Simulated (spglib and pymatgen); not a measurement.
**ZrSiIr in Pnma**

Space group Pnma (No. 62); a = 6.5692 Å, b = 3.9651 Å, c = 7.3956 Å, α = 90.00°, β = 90.00°, γ = 90.00°

| atom | site | symmetry | x | y | z |
|---|---|---|---|---|---|
| Zr | 4c | .m. | 0.0168 | 0.2500 | 0.1826 |
| Si | 4c | .m. | 0.2206 | 0.7500 | 0.3828 |
| Ir | 4c | .m. | 0.1513 | 0.2500 | 0.5666 |

Task: Do the factor-group analysis of the Γ-point phonons.

Result: Point group mmm, 12 atoms in the primitive cell, 36 modes. Γ = 6Ag + 3B1g + 6B2g + 3B3g + 3Au + 6B1u + 3B2u + 6B3u. Acoustic: B1u + B2u + B3u. IR active: 5B1u + 2B2u + 5B3u. Raman active: 6Ag + 3B1g + 6B2g + 3B3g. Silent: 3Au. (Labels as in phonopy's character tables, standard setting.)

Structure: Materials Project mp-1102869, relaxed with DFT. Analysis: spglib and pymatgen, 0.01 Å.
